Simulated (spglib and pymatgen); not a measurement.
RbBiF₄: cubic, a = 12.0719 Å, b = 12.0719 Å, c = 12.0719 Å, α = 90.00°, β = 90.00°, γ = 90.00°.

**Question.** Give the spacings of the planes (101) and (-1 1 2) and the angle between them.

**Answer.** d(101) = 8.536 Å, d(-1 1 2) = 4.928 Å, angle between normals 73.2°; both lie in the zone [-1 -3 1].

**Question.** Compute d for (100) and (3 -2 3) and their interplanar angle.

**Answer.** d(100) = 12.072 Å, d(3 -2 3) = 2.574 Å, angle between normals 50.2°; both lie in the zone [0 -3 -2].

**Question.** Compute d for (2 -1 1) and (-1 -2 3) and their interplanar angle.

**Answer.** d(2 -1 1) = 4.928 Å, d(-1 -2 3) = 3.226 Å, angle between normals 70.9°; both lie in the zone [-1 -7 -5].

Structure: Materials Project mp-615746, relaxed with DFT. Worked out with spglib and pymatgen to 0.01 Å.
